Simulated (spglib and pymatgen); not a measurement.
## LuAlB14 structure problem

Space group Imma (No. 74); a = 5.904 Å, b = 10.434 Å, c = 8.196 Å, α = β = γ = 90.00°

```csv
atom,site,symmetry,x,y,z
Lu,4e,mm2,0.0000,0.2500,0.3466
Al,4d,.2/m.,0.2500,0.2500,0.7500
B,8h,m..,0.0000,0.1676,0.0339
B,8h,m..,0.0000,0.1449,0.6237
B,8h,m..,0.0000,0.5904,0.1678
B,16j,1,0.1621,0.0616,0.1627
B,16j,1,0.2475,0.5802,0.0480
```

Primitive lattice vectors (Å):
```
-2.9522   5.2168   4.0978
 2.9522  -5.2168   4.0978
 2.9522   5.2168  -4.0978
```

Q: Give the reciprocal lattice vectors (with 2π) and the volume of the Brillouin zone.

A: rows in 1/Å:
```
0.0000  0.6022  0.7667
1.0642  0.0000  0.7667
1.0642  0.6022  0.0000
```

Zone volume 0.9826 Å⁻³.

Q: Reduce the Γ-centred 10×10×10 Monkhorst–Pack mesh by symmetry and time reversal: how many points are left?

A: 171 of 1000.

Coordinates from mp-1197767 of the Materials Project (computed, not measured). By spglib and pymatgen, symprec 0.01 Å.
